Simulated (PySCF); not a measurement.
Gas-phase reaction: Ga₂H₆ + Cl₂ → 2 GaH₂Cl + H₂

Computed with PySCF and rigid-rotor harmonic-oscillator thermochemistry at 1 bar. † marks an energy on the PBE0/def2-TZVP geometry and frequencies; other levels use their own. MP2 freezes the core. 6-31G* has spherical d functions here. All species are closed-shell singlets. B3LYP is the form with VWN-RPA correlation. Ga: all electrons, no relativistic terms. Ga₂H₆, GaH₂Cl: computed as isolated molecules; such fragments, hydroxides, amides, oligomers or adducts are transient or little studied in the gas. MP2 isn't extrapolated to the basis-set limit; its ΔH°(298 K) is -354.6 kJ in def2-SVP and -325.1 kJ in def2-TZVPP. The harmonic model lacks anharmonicity and excited electronic states, which grow with temperature; levels with a mode under 35 cm⁻¹ are left out.

```csv
level,"ΔE electronic, kJ","ΔH°(298 K), kJ","ΔS°(298 K), J/K","ΔG°(1600 K), kJ"
B3LYP/6-31G*,-327,-333,138,-552
BLYP/def2-TZVP†,-303,-311,140,-534
HF/def2-TZVP†,-364,-372,140,-595
M06-2X/def2-TZVP†,-317,-325,140,-548
MP2/def2-SVP†,-347,-355,140,-578
PBE0/def2-QZVP†,-288,-296,140,-519
PBE0/def2-TZVP,-291,-298,140,-522
```
ΔH° is lowest at HF/def2-TZVP† and highest at PBE0/def2-QZVP†. No reference value is set beside these.
